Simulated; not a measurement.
**Optical response of MnSb**

What colour and refractive index does MnSb have at this level of theory? The cell comes from an older database entry, whose edges can differ from later determinations, mostly by under a per cent.

Calculated with an electronic-structure code; DFT, PBE, plane-wave PAW, default files, scalar-relativistic, independent-particle optical response without local fields.

The database entry behind the starting cell differs from later determinations by our own check (a about 0.5 % long), so it need not match the best structure at ambient conditions.

## (1) Set-up

The structure is hexagonal, space group P6_3/mmc (No. 194). Conventional cell: a = 4.150 Å, b = 4.150 Å, c = 5.780 Å, α = 90.00°, β = 90.00°, γ = 120.00°. Nearest to Sb lie 6 Mn at 2.80 Å. Nearest to Mn lie 6 Sb at 2.80 Å and 2 Mn at 2.89 Å. Farther neighbours are not listed.

## (2) Ground state and bands

First the ground state: is it a metal or has it a gap?

This step: DFT, PBE, plane-wave PAW, default files, scalar-relativistic, ground state.

input.yaml

```yaml
crystal:
  lattice:
    - [4.15, 0.0, 0.0]
    - [-2.075, 3.5940054257, 0.0]
    - [0.0, 0.0, 5.78]
  atoms:
    - { symbol: Sb, position: [0.6666666667, 0.3333333333, 0.75] }
    - { symbol: Sb, position: [0.3333333333, 0.6666666667, 0.25] }
    - { symbol: Mn, position: [0.0, 0.0, 0.5], spin: 4.0 }
    - { symbol: Mn, position: [0.0, 0.0, 0.0], spin: 4.0 }
magnetization:
  spin_polarized: true
kpoints:
  mp_grid: { grid: [6, 6, 4] }
  band_path:
    path:
      - [[0.0, 0.0, 0.0], [0.5, 0.0, 0.0], [0.33333333, 0.33333333, 0.0], [0.0, 0.0, 0.0], [0.0, 0.0, 0.5], [0.5, 0.0, 0.5], [0.33333333, 0.33333333, 0.5], [0.0, 0.0, 0.5]]
      - [[0.5, 0.0, 0.5], [0.5, 0.0, 0.0]]
      - [[0.33333333, 0.33333333, 0.0], [0.33333333, 0.33333333, 0.5]]
    npoints: 6
scf:
  occupations: { method: fermi_dirac, width: 0.05 }
  n_extra_bands: 12
hamiltonian:
  xc: pbe
  pseudopotentials: { kind: paw }
output:
  forces: true
  stress: true
  populations: true
  write_bands: true
  write_density: true
  write_potential: true
  elf: true
  volumetric_format: npy
```

Started as:

```bash
> dft run input.yaml --threads 4 --pin off --max-ram 8192MiB --backend cpu --events-out ev --progress --plain --runs-dir out
```

Numbers of over 12 decimals in the logs are rounded to 6 here.

Log:

```text
scf.n_extra_bands = 12 over 30 filled bands (N_el = 60.0): the run solves 42 bands
Engine: dft, x86_64-unknown-linux-gnu
Pseudopotentials: kind: paw
Pseudopotential: Sb, paw, valence charge 15, recommended cutoff 420 eV (normal), Sb.paw
Pseudopotential: Mn, paw, valence charge 15, recommended cutoff 420 eV (normal), Mn.paw
Functional definition: PBE
  parameter kappa = 0.804
  parameter beta = 0.066725
  exchange = pbe_x(kappa = kappa, mu = beta*pi^2/3)
  correlation = pbe_c(beta = beta)
Crystal: 4 atoms, lattice volume = 86.209 Å³
Basis set: ecut = 420 eV, 1657 PW (Γ), exchange–correlation on 60×60×80 points (8 copies of the dense FFT grid, shifted against one another)
Bands: 42, of which v1, the nominal top of the filled ones, is band 30 counted from 1 (29 counted from 0)
Symmetry: 24 space group operations
Space group: P63/mmc (ITA 194), of the structure as read, at distance tolerance 4.4e-5 Å
Magnetic group: BNS 194.263 (UNI 1493), of the structure as read, at distance tolerance 4.4e-5 Å
k-points: 21 of 144
Non-local potential: Sb, projectors of the file, l = 0: 2, l = 1: 2, l = 2: 2, l = 3: 2
Non-local potential: Mn, projectors of the file, l = 0: 3, l = 1: 2, l = 2: 3, l = 3: 1
PAW form: soft (Blöchl's): semilocal exchange-correlation on the pseudo side does not see the compensation charge
PAW one-centre angular grid: Sb, 590 points (default); XC on 64 Gauss nodes
PAW one-centre angular grid: Mn, 590 points (default); XC on 64 Gauss nodes
Initial density: superposition of atomic densities (chi_scale 0.1, normalization cell)
Starting moments: Σ|m| = 8 μB on 2 of 4 sites
Initial wavefunctions: pseudopotential atomic-orbital guess
Functional: x = pbe(κ = 0.804, μ = 0.219515), c = pbe(β = 0.066725)
iter 1 solved again at ethr=8.18e-4 eV; its pass at ethr=3.10e-3 eV (dr2=4.91e-1 eV) is discarded
SCF iter   1: F=—  HF=-20765.478662 eV  |F-HF|=—  |Δ(HF+E_count)|=         —  Δρ=2.03e-2 (↑1.38e-2 ↓2.03e-2)  dr2=4.99e-1  dr2_m=1.49e-1  M=6.904 μB ∫|m|=7.639 μB  β_m=0.30  ethr=8.18e-4  ⟨swp⟩=1.6  Hψ=9213  notcnv=0
Mixer restart at iter 1: flushing history
preconditioner: auto → Kerker (q_TF=auto, 2.568 Å⁻¹)  [metal: Δε(μ)=0.030 eV  Ē_g=7.709 eV  σ=0.050 eV  W_gap=0.15  n_scr=22 (ndim 8)  ℏωp=19.6 eV  f_vac=0.000  D(μ)=2.60/eV (n_scr^D=22)]
spin=Collinear: Kerker preconditioning applied to the charge; magnetization (m = ρ↑ − ρ↓) channel mixes plain (no charge-response kernel on spin).
SCF iter   2: F=—  HF=-20765.914636 eV  |F-HF|=—  |Δ(HF+E_count)|=   4.36e-1  Δρ=1.80e-2 (↑9.67e-3 ↓1.80e-2)  dr2=4.98e-1  dr2_m=8.75e-2  M=6.826 μB ∫|m|=7.621 μB  β_m=0.65  ethr=8.18e-4  ⟨swp⟩=2.0  Hψ=2244  notcnv=0
SCF iter   3: F=—  HF=-20766.671787 eV  |F-HF|=—  |Δ(HF+E_count)|=   7.57e-1  Δρ=8.83e-3 (↑6.13e-3 ↓8.83e-3)  dr2=2.01e-1  dr2_m=2.55e-2  M=6.684 μB ∫|m|=7.538 μB  β_m=0.82  ethr=8.18e-4  ⟨swp⟩=3.0  Hψ=3134  notcnv=0
SCF iter   4: F=—  HF=-20766.644306 eV  |F-HF|=—  |Δ(HF+E_count)|=         —  Δρ=3.36e-3 (↑3.36e-3 ↓1.47e-3)  dr2=3.04e-2  dr2_m=2.18e-3  M=6.666 μB ∫|m|=7.535 μB  β_m=0.82  ethr=3.36e-4  ⟨swp⟩=2.5  Hψ=2895  notcnv=0  defer=132
Mixer restart at iter 4: flushing history
SCF iter   5: F=—  HF=-20766.649766 eV  |F-HF|=—  |Δ(HF+E_count)|=   5.46e-3  Δρ=5.17e-3 (↑5.17e-3 ↓3.42e-3)  dr2=4.37e-2  dr2_m=7.19e-4  M=6.676 μB ∫|m|=7.536 μB  β_m=0.59  ethr=5.06e-5  ⟨swp⟩=2.3  Hψ=3430  notcnv=0  defer=144
SCF iter   6: F=—  HF=-20766.650588 eV  |F-HF|=—  |Δ(HF+E_count)|=   8.22e-4  Δρ=1.99e-3 (↑8.84e-4 ↓1.99e-3)  dr2=5.38e-3  dr2_m=5.23e-4  M=6.693 μB ∫|m|=7.561 μB  β_m=0.60  ethr=5.06e-5  ⟨swp⟩=2.0  Hψ=2931  notcnv=0  defer=144
SCF iter   7: F=—  HF=-20766.656220 eV  |F-HF|=—  |Δ(HF+E_count)|=   5.63e-3  Δρ=9.89e-4 (↑4.37e-4 ↓9.89e-4)  dr2=1.40e-3  dr2_m=2.26e-4  M=6.709 μB ∫|m|=7.584 μB  β_m=0.91  ethr=8.97e-6  ⟨swp⟩=2.0  Hψ=2511  notcnv=0  defer=144
SCF iter   8: F=—  HF=-20766.656775 eV  |F-HF|=—  |Δ(HF+E_count)|=   5.55e-4  Δρ=2.76e-4 (↑2.76e-4 ↓1.35e-4)  dr2=1.66e-4  dr2_m=6.12e-6  M=6.714 μB ∫|m|=7.594 μB  β_m=0.96  ethr=2.33e-6  ⟨swp⟩=2.0  Hψ=2243  notcnv=0  defer=149
SCF iter   9: F=—  HF=-20766.656808 eV  |F-HF|=—  |Δ(HF+E_count)|=   3.29e-5  Δρ=1.49e-4 (↑3.64e-5 ↓1.49e-4)  dr2=3.32e-5  dr2_m=3.61e-6  M=6.714 μB ∫|m|=7.594 μB  β_m=0.85  ethr=2.77e-7  ⟨swp⟩=2.1  Hψ=2334  notcnv=0  defer=149
SCF iter  10: F=—  HF=-20766.656806 eV  |F-HF|=—  |Δ(HF+E_count)|=   1.79e-6  Δρ=5.08e-5 (↑3.62e-5 ↓5.08e-5)  dr2=1.17e-6  dr2_m=1.37e-6  M=6.713 μB ∫|m|=7.594 μB  β_m=0.93  ethr=5.54e-8  ⟨swp⟩=2.2  Hψ=2284  notcnv=0  defer=149
SCF iter  11: F=—  HF=-20766.656807 eV  |F-HF|=—  |Δ(HF+E_count)|=   1.19e-6  Δρ=5.12e-6 (↑5.12e-6 ↓3.76e-6)  dr2=6.68e-8  dr2_m=1.39e-9  M=6.713 μB ∫|m|=7.593 μB  β_m=0.89  ethr=1.95e-9  ⟨swp⟩=2.0  Hψ=2258  notcnv=0  defer=149
SCF iter  12: F=-20766.656807 eV  HF=-20766.656807 eV  |F-HF|=6.46e-9  |Δ(HF+E_count)|=   2.37e-8  Δρ=2.79e-6 (↑2.79e-6 ↓1.62e-6)  dr2=1.46e-8  dr2_m=6.39e-10  M=6.713 μB ∫|m|=7.593 μB  ethr=1.11e-10  ⟨swp⟩=10.7  Hψ=11844  notcnv=0
SCF 1 converged in 12 iterations: F = -20766.656807 eV  dr2 = 1.46e-8
  greatest PAW one-centre occupation: 1.002 electrons in one spin orbital (limit 2), on the Mn atom at site 3 (counted from 0), in its partial waves of l = 1
NSCF: frozen V_eff on 57 k-points
SCF converged after 12 iterations
Magnetization: 6.7132 μB (33.3566 up, 26.6434 down)
Absolute magnetization: 7.6005 μB (∫|ρ↑−ρ↓|, with the PAW one-centre terms)
Spin contamination: 0.3310 ħ² per cell (⟨S²⟩ above its minimum at these occupations)
Per-site moments (μB) at R_I (Å): [(-0.125574, 1.154179), (-0.125574, 1.154179), (3.440462, 1.154179), (3.440462, 1.154179)]
Free energy (F): -20766.656807 eV
Harris-Foulkes:  -20766.656807 eV  (|F-HF|=6.46e-9)
Internal energy: -20766.642014 eV  (E = F + TS)
E sigma→0 (E₀):  -20766.649411 eV
Entropy (-TS):   -0.014793 eV (-3.698 meV/atom)
Fermi energy:    12.047546 eV
--- Per-component energies (eV) ---
  E_band       = -837.104410
  E_kinetic    = 1019.479302
  E_local      = -7411.135400  (includes V_loc(G=0)·N_el)
  E_nonlocal   = 1222.223782
  E_hartree    = 3208.503347
  E_xc         = -501.108716
  E_vxc        = -479.450846  (∫ρ·V_xc dr)
  E_paw        = -11762.429608  (= ΣΔE_a)
  E_vpaw       = -1605.221216  (= ΣTr[D̂ρ^β])
  E_aug_tail   = -0.000022  (compensation charges beyond the density's cutoff)
  E_ewald      = -6542.174698
  E_smearing   = -0.014793  (= −TS)
  E_closure    = 0.000000  (closes the sum)
  Σ components = -20766.656807   (vs F -20766.656807, Δ=0.00e0)
--- Forces (eV/Å), atoms counted from 1 ---
  atom   1  Sb    -0.00000000     0.00000000     0.00000000
  atom   2  Sb    -0.00000000    -0.00000000     0.00000000
  atom   3  Mn     0.00000000     0.00000000     0.00000000
  atom   4  Mn     0.00000000    -0.00000000    -0.00000000
  max |Σ_I F_I| component: 9.25e-18 eV/Å
--- Stress (GPa, compression-positive) ---
       -2.752855      -0.000000       0.000000
        0.000000      -2.752855       0.000000
        0.000000       0.000000      -3.726272
  P = ⅓ Tr σ = -3.0773 GPa (-30.773 kbar)
--- Band table (eV; the first three rows and the last of 42) ---
  k-point 0 ↑: bands = [... 26 lower, 9.4544, 9.4544, 10.1944, 10.1944, 11.5541, 12.5419, 12.5419, 14.3232, ... 8 higher]
  k-point 1 ↑: bands = [... 26 lower, 9.2600, 9.2600, 9.9129, 9.9129, 11.3056, 13.0063, 13.0063, 13.2115, ... 8 higher]
  k-point 2 ↑: bands = [... 26 lower, 9.5220, 9.5220, 9.5220, 9.5220, 11.4545, 11.4545, 13.7803, 13.7803, ... 8 higher]
  k-point 20 ↓: bands = [... 26 lower, 12.5415, 12.5415, 12.7932, 12.7932, 13.1663, 13.1663, 13.4780, 13.4780, ... 8 higher]
--- Löwdin populations: 4 sites ---
  site symbol       q [e]    m [muB]
     0     Sb     15.4511    -0.2622
     1     Sb     15.4511    -0.2622
     2     Mn     14.3777     3.6068
     3     Mn     14.3777     3.6068
  spilling = 0.005708 (of n_electrons = 60.000000)
```

Wall time 16 s (4 threads of Intel Xeon at 2.50GHz (Skylake/Cascade Lake), shared host); peak memory 0.53 GiB.

The column dr2 measures how far the density is from self-consistency, as an energy; F and HF (Harris–Foulkes) agree once it is small.

Numbers from this step:

| Property | Result |
| --- | --- |
| free energy | -20766.6568 eV |
| Fermi energy | 12.05 eV |
| magnetization | 6.713 μB |
| absolute magnetization | 7.601 μB |
| site moments | -0.1256, -0.1256, 3.440, 3.440 μB |
| electrons | 60 |
| symmetry operations | 24 |
| pressure | -3.077 GPa |
| volume | 86.21 Å³ |
| gap on the path | 0 eV |

There are states at the Fermi level within the smearing, so the occupations stay smeared and the carriers get a Drude term. The cell is left with a pressure of -3.1 GPa, as it stands unrelaxed at this level.

Both spins together. Electronic bands along the path, in eV, zero at the Fermi level; # counts the bands kept:

```tsv
point	#21	#22	#23	#24	#25	#26	#27	#28
Γ	0.05	0.33	0.33	0.49	0.49	0.55	0.55	1.49
halfway	-0.86	-0.81	-0.72	-0.71	0.37	0.55	0.65	0.97
M	-2.00	-1.86	-1.84	-1.00	-0.85	0.55	0.72	0.76
halfway	-1.96	-1.84	-1.67	-0.35	-0.33	0.40	0.65	0.72
K	-1.96	-1.82	-0.71	-0.71	-0.13	0.14	0.14	0.68
halfway	-1.37	-1.03	-0.77	-0.48	0.62	0.73	0.97	1.26
Γ	0.05	0.33	0.33	0.49	0.49	0.55	0.55	1.49
halfway	-0.68	0.19	0.19	0.96	0.96	0.98	0.98	1.16
A	-0.59	-0.59	0.58	0.58	0.58	0.58	0.82	0.82
halfway	-0.98	-0.98	0.29	0.29	0.57	0.57	0.67	0.67
L	-1.55	-1.55	0.13	0.13	0.35	0.35	0.89	0.89
halfway	-1.28	-1.28	-1.03	-1.03	0.43	0.43	0.84	0.84
H	-1.71	-1.71	-1.23	-1.23	0.49	0.49	0.75	0.75
halfway	-0.96	-0.96	-0.58	-0.58	0.37	0.37	0.64	0.64
A	-0.59	-0.59	0.58	0.58	0.58	0.58	0.82	0.82
jump to L	-1.55	-1.55	0.13	0.13	0.35	0.35	0.89	0.89
halfway	-1.91	-1.46	-1.10	-0.56	-0.18	0.65	0.81	0.85
M	-2.00	-1.86	-1.84	-1.00	-0.85	0.55	0.72	0.76
jump to K	-1.96	-1.82	-0.71	-0.71	-0.13	0.14	0.14	0.68
halfway	-1.65	-1.65	-1.31	-1.31	0.05	0.73	0.73	0.82
H	-1.71	-1.71	-1.23	-1.23	0.49	0.49	0.75	0.75
```

Spin density in the ac plane at fractional y = 0.000, with atoms of Mn within 0.2 Å of it.

Ten even steps from '0' (0.0 e/Å³) to '9' (6.0 e/Å³), each cell a mean:
```
64000000000014
21000000000001
00000000000000
00000000000000
00000000000000
00000000000000
00000000000000
21000000000001
84100000000025
95100000000026
42000000000013
00000000000000
00000000000000
00000000000000
00000000000000
00000000000000
10000000000000
53000000000013
95100000000027
```
Atoms in or near the plane, at fractional coordinates: Mn at (0.00, 0.50), Mn at (0.00, 0.00).

ELF in the ac plane at fractional y = 0.000, with atoms of Mn within 0.2 Å of it. It is the smooth field of the valence electrons, not physical close to the nuclei.

Values, 19 rows by 14 columns, each cell a mean:
```
0.82 0.71 0.39 0.18 0.21 0.29 0.31 0.31 0.31 0.27 0.17 0.21 0.53 0.75
0.59 0.47 0.23 0.17 0.29 0.38 0.41 0.41 0.40 0.36 0.23 0.16 0.32 0.51
0.25 0.20 0.17 0.26 0.42 0.48 0.47 0.46 0.48 0.47 0.36 0.23 0.17 0.22
0.21 0.22 0.29 0.39 0.50 0.50 0.45 0.43 0.47 0.51 0.46 0.36 0.25 0.22
0.30 0.31 0.37 0.45 0.52 0.50 0.43 0.42 0.45 0.51 0.50 0.43 0.34 0.31
0.21 0.21 0.27 0.38 0.49 0.50 0.45 0.44 0.47 0.50 0.46 0.35 0.24 0.21
0.30 0.23 0.17 0.23 0.40 0.46 0.46 0.45 0.47 0.46 0.33 0.20 0.18 0.26
0.62 0.50 0.25 0.17 0.28 0.37 0.40 0.39 0.39 0.35 0.22 0.17 0.35 0.54
0.85 0.74 0.41 0.19 0.20 0.27 0.30 0.30 0.29 0.26 0.16 0.23 0.56 0.78
0.87 0.77 0.44 0.20 0.19 0.26 0.28 0.28 0.28 0.25 0.16 0.24 0.59 0.81
0.72 0.61 0.31 0.17 0.24 0.33 0.36 0.36 0.35 0.31 0.19 0.18 0.43 0.65
0.40 0.31 0.18 0.20 0.36 0.44 0.45 0.44 0.45 0.42 0.29 0.18 0.22 0.34
0.19 0.18 0.22 0.33 0.47 0.49 0.46 0.45 0.48 0.50 0.42 0.29 0.19 0.18
0.28 0.29 0.35 0.44 0.52 0.50 0.44 0.42 0.46 0.51 0.50 0.41 0.32 0.29
0.26 0.28 0.34 0.43 0.51 0.50 0.44 0.42 0.46 0.51 0.49 0.41 0.31 0.27
0.21 0.18 0.20 0.30 0.45 0.49 0.46 0.45 0.48 0.49 0.40 0.27 0.18 0.19
0.44 0.34 0.18 0.19 0.34 0.43 0.44 0.44 0.44 0.41 0.27 0.17 0.23 0.38
0.77 0.65 0.35 0.17 0.22 0.31 0.34 0.34 0.33 0.29 0.18 0.20 0.48 0.70
0.88 0.78 0.45 0.20 0.18 0.25 0.28 0.28 0.27 0.24 0.16 0.25 0.60 0.82
```
Atoms in or near the plane, at fractional coordinates: Mn at (0.00, 0.50), Mn at (0.00, 0.00).

[end of part 1 of 2]

[Logs are printed without paths, hosts, clocks, repeated set-up lines and the standing remarks that a program may print on its own settings, such as how far it seeks lower states.]

[Hosts, paths, dates, database ids (printed as entryN), source tags and the programs' standing remarks are cut or masked in the printed files.]
